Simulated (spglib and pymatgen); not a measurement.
## CeGa₃Pt structure problem

```cif
data_Ce2Ga6Pt2
_chemical_formula_sum 'Ce2 Ga6 Pt2'
_space_group_name_H-M_alt 'I-4m2'
_space_group_IT_number 119
_space_group_name_Hall 'I -4 -2'
_cell_length_a 4.22595
_cell_length_b 4.22595
_cell_length_c 10.76474
_cell_angle_alpha 90.000
_cell_angle_beta 90.000
_cell_angle_gamma 90.000
loop_
_atom_site_label
_atom_site_type_symbol
_atom_site_symmetry_multiplicity
_atom_site_Wyckoff_symbol
_atom_site_fract_x
_atom_site_fract_y
_atom_site_fract_z
_atom_site_occupancy
Ce1 Ce 2 a 0.00000 0.00000 0.00000 1
Ga1 Ga 4 e 0.00000 0.00000 0.38545 1
Ga2 Ga 2 c 0.00000 0.50000 0.25000 1
Pt1 Pt 2 d 0.50000 0.00000 0.25000 1
```

### Question
Which lines does a powder of this crystal give with neutron radiation (λ = 1.5401 Å)?

### Answer
Simulated powder pattern, neutron, λ = 1.5401 Å (kinematic, ideal powder, no thermal factors, coherent scattering alone; the 30 strongest lines at most, above 1 %, up to 2θ = 90°):

| 2θ (°) | I/Imax (%) | hkl |
|---|---|---|
| 16.45 | 19 | (002) |
| 22.58 | 17 | (101) |
| 32.70 | 34 | (103) |
| 33.25 | 2.8 | (004) |
| 34.28 | 100 | (112) |
| 42.75 | 79 | (200) |
| 45.30 | 74 | (114) |
| 46.10 | 11 | (202) |
| 47.33 | 33 | (105) |
| 48.87 | 8.2 | (211) |
| 50.83 | 6.9 | (006) |
| 54.84 | 27 | (213) |
| 55.21 | 4.6 | (204) |
| 60.08 | 18 | (116) |
| 62.05 | 43 | (220) |
| 64.67 | 6.3 | (222) |
| 65.66 | 39 | (215) |
| 66.92 | 2.5 | (301) |
| 68.54 | 18 | (206) |
| 69.82 | 16 | (008) |
| 71.93 | 9.2 | (303) |
| 72.24 | 3.1 | (224) |
| 72.84 | 59 | (312) |
| 80.09 | 64 | (314) |
| 81.58 | 15 | (305) |
| 82.73 | 3.9 | (321) |
| 84.00 | 4.2 | (109) |
| 84.24 | 14 | (226) |
| 85.45 | 52 | (208) |
| 87.44 | 15 | (323) |

Coordinates from mp-1226576 of the Materials Project (computed, not measured). Worked out with spglib and pymatgen to 0.01 Å.
